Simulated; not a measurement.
# Hot Si (diamond structure), 1728 atoms: energy against temperature

The numbers are results of PBE, support functions at accuracy medium on the grid of 420 eV (PAW), not measurements.

Single frames of 1728 atoms drawn from molecular dynamics with an empirical interatomic potential, not with PBE, and scaled to the PBE lattice parameter; each solved once with support functions at the zone centre, smearing at the temperature, classical nuclei, no spin, no spin-orbit coupling. Energies hold the electrons' smearing term. All 9 runs at hand. Second frames and liquids are not counted.

```csv
T (K),energy over the static crystal (meV/atom),fit,residual
100,8.6,8.6,0.0
200,18.0,17.6,0.4
300,26.6,27.0,-0.4
450,41.6,42.0,-0.4
600,57.4,57.8,-0.4
800,79.5,80.4,-0.9
1000,106.8,104.7,2.1
1400,157.6,158.2,-0.6
```

Least squares on these 8 rows with b·T + c·T² gives b = 0.08385, c = 2.084e-5; the standard error (residuals over rows less coefficients) is 1.03 meV/atom. It is the least of the forms tried; the others: b·T, 5.73 meV/atom. In units of (3/2)k_B, b is 0.65; it would be 1 for harmonic frames drawn from PBE's own surface.

Q: One run of the series is withheld: T (K) 1600. What does the fit predict for it, and what does the run give?

A: The fit gives 187.5 meV/atom; the run gives 192.6 meV/atom. The fit is low by 5.1 meV/atom, about 5 times its standard error. The row lies beyond the fitted range.
